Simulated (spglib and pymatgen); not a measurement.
## YbCu$_{4}$Ni structure problem

A powder of YbCu4Ni is cubic.

Simulated powder pattern, Fe Kα, λ = 1.93735 Å (kinematic, ideal powder, no thermal factors, no anomalous dispersion; the 18 strongest lines at most, above 1 %, up to 2θ = 90°):

```
2θ (°)  I/Imax (%)
------  ----------
28.17           12
32.64           12
46.83           47
55.55          100
58.25           25
75.53          3.5
77.85          5.0
86.99           18
```

Problem. Index the lines and give the lattice centring and cell parameters.

Solution. With 1/d² = (h² + k² + l²)/a², the values of sin²θ stand in the ratios 3 : 4 : 8 : 11 : 12 : 19 : 20 : 24. Centring F, a = b = c = 6.895 Å, α = β = γ = 90.00°. Lines: 28.17° (111), 32.64° (200), 46.83° (220), 55.55° (311), 58.25° (222), 75.53° (331), 77.85° (420), 86.99° (422). The structure behind the pattern has space group F-43m (No. 216); the lines alone need not fix it.

Coordinates from mp-1077341 of the Materials Project (computed, not measured). Worked out with spglib and pymatgen to 0.01 Å.
